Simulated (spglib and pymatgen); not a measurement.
SrNbO$_{3}$ structure problem

```cif
data_NbO3Sr
_chemical_formula_sum 'Sr1 Nb1 O3'
_space_group_name_H-M_alt 'Pm-3m'
_space_group_IT_number 221
_space_group_name_Hall '-P 4 2 3'
_cell_length_a 4.06969
_cell_length_b 4.06969
_cell_length_c 4.06969
_cell_angle_alpha 90.000
_cell_angle_beta 90.000
_cell_angle_gamma 90.000
loop_
_atom_site_label
_atom_site_type_symbol
_atom_site_symmetry_multiplicity
_atom_site_Wyckoff_symbol
_atom_site_fract_x
_atom_site_fract_y
_atom_site_fract_z
_atom_site_occupancy
Sr1 Sr 1 b 0.50000 0.50000 0.50000 1
Nb1 Nb 1 a 0.00000 0.00000 0.00000 1
O1 O 3 d 0.00000 0.00000 0.50000 1
```

Task: Which lines does a powder of this crystal give with Cu Kα1 radiation (λ = 1.54056 Å)?

Result: Simulated powder pattern, Cu Kα1, λ = 1.54056 Å (kinematic, ideal powder, no thermal factors, no anomalous dispersion; the 30 strongest lines at most, above 1 %, up to 2θ = 90°):

```tsv
2θ (°)	d (Å)	I/Imax (%)	hkl
21.82	4.070	3.0	(100)
31.05	2.878	100	(110)
38.27	2.350	2.4	(111)
44.49	2.035	35	(200)
55.24	1.661	39	(211)
64.73	1.439	21	(220)
73.53	1.287	17	(310)
81.94	1.175	6.9	(222)
```

The structure is the DFT-relaxed one (GGA, GGA+U or r2SCAN) of Materials Project entry mp-7006. By spglib and pymatgen, symprec 0.01 Å.
